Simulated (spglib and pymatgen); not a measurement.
# Ta3(BiS3)2: a form to analyse

This cell was written in a non-standard basis with a shifted origin.

```xyz
22
Lattice="5.7502 0.0000 0.0000 -8.6253 4.9798 17.4385 5.7502 0.0000 17.4385" Properties=species:S:1:pos:R:3 pbc="T T T"
Bi    -1.7334     4.9065    33.4843
Bi     1.1417     3.2465    16.0458
Bi    -1.7334     4.9065    24.7651
Bi     1.1417     3.2465    24.7651
S      4.0167     1.5866    18.8123
S     -4.6085     3.2465    13.2217
S     -7.4836     4.9065    18.8700
S      1.1417     3.2465    21.9409
S      4.0167     1.5866    10.0930
S     -1.7334     4.9065    30.6601
S      4.0167     1.5866    21.9986
S     -1.7334     4.9065    21.9409
S      1.1417     3.2465    27.5892
S      1.1417     3.2465    18.8700
S     -1.7334     4.9065    27.5892
S      4.0167     1.5866    13.2794
Ta     5.8933     1.5866    20.4055
Ta     3.0784     3.2118    20.4055
Ta    -3.6702     4.9412    29.1249
Ta    -5.5468     4.9412    20.4056
Ta    -0.7951     3.2118    11.6862
Ta     2.1401     1.5866    11.6862
```

Reduce this cell to its standard setting and name the space group.

Hexagonal, point group 6/mmm, Pearson symbol hP22; the primitive cell holds 22 atoms. Sites, in one of the equivalent choices of origin:

Space group P6₃/mcm (No. 193); a = 5.7502 Å, b = 5.7502 Å, c = 17.4385 Å, α = 90.00°, β = 90.00°, γ = 120.00°

```csv
atom,site,symmetry,x,y,z
Ta,6g,m2m,0.3264,0.3264,0.2500
Bi,4d,3.2,0.3333,0.6667,0.0000
S,4e,3.m,0.0000,0.0000,0.1586
S,8h,3..,0.3333,0.6667,0.1619
```

The structure is the DFT-relaxed one (GGA, GGA+U or r2SCAN) of Materials Project entry mp-554389. Analysis: spglib and pymatgen, 0.01 Å.
